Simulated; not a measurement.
# Gap against volume in H6C6S5 (P2_1/c) (204 atoms)

The cell holds 204 atoms: 72 H, 72 C and 60 S. Its edges and angles: a = 13.527 Å, b = 10.832 Å, c = 18.222 Å, α = 90.0°, β = 91.0°, γ = 90.0°. It derives from H6C6S5 (P2_1/c), repeated 3×1×1. The starting structure: H6C6S5, space group P2_1/c, structure from the Crystallography Open Database, 3 x 1 x 1 conventional cells; every coordinate displaced by a Gaussian of 0.03 Å; bonds to H set to neutron lengths (C-H 1.089, N-H 1.015, O-H 0.983, B-H 1.19 Å) where the listed ones are shorter.

Calculated with an electronic-structure code: Kohn-Sham DFT, PBE+D4, PAW (set soft_2), plane waves; cutoff 420 eV, Γ point, fixed occupations. The relaxed cell was scaled evenly and the atoms were relaxed at each volume. The gap is that between the highest filled and the lowest empty Kohn-Sham level on the run's k-points.

| volume (Å³/atom) | gap (eV) |
| --- | --- |
| 11.777 | 2.091 |
| 12.301 | 2.141 |
| 12.693 | ? |
| 13.086 | 2.203 |
| 13.478 | 2.224 |
| 13.871 | 2.237 |

Task: Fit a straight line in ln V to the rows given and interpolate to the withheld row.

Worked fit:

A volume deformation potential makes the spacing linear in u = ln(V/V0), with V0 = 13.086 Å³ the relaxed volume; v is the spacing.

```
u = ln(V/V0)  v (eV)
   -0.105360  2.0911
  -0.0618751  2.1406
           0  2.2034
   0.0295590  2.2236
   0.0582693  2.2371
```

With n = 5: mean u = -0.0158814, mean v = 2.17916, Σ(u − ū)² = 0.017937, Σ(u − ū)(v − v̄) = 0.016354. Slope b = 0.016354 / 0.017937 = 0.91171; intercept a = v̄ − b ū = 2.1936.

At the withheld volume u = -0.03046, and v = a + b u.

Prediction at 12.693: 2.166 eV. The run gave 2.174 eV, so the fit is low by 0.0076 eV (0.35 % of the value).

The slope, +0.91 eV, says that the spacing widens on expansion. Among the rows given, the largest miss of the fit is at 13.086, by 0.0098 eV (6.7 % of the range of the table).

Limits: The table spans 16 % in volume, wide for a linear law. Semilocal functionals tend to put gaps under measured ones. Only the Γ point is sampled. The mesh needn't hold the band edges.

Measured cost of this study's runs, whether or not they are used above (PBE+D4, H6C6S5, 204 atoms, k-mesh 1×1×1, cutoff 420 eV), all on 4 threads of Arm Neoverse V2, shared host:

| run | runs | wall time |
| --- | --- | --- |
| SCF and DOS | 1 | 95 s |
| relaxation of atoms | 5 | 4 to 4.7 min each |

[Logs are printed without paths, hosts, clocks, repeated set-up lines and the standing remarks that a program may print on its own settings, such as how far it seeks lower states.]

[Hosts, paths, dates, database ids (printed as entryN), source tags and the programs' standing remarks are cut or masked in the printed files.]
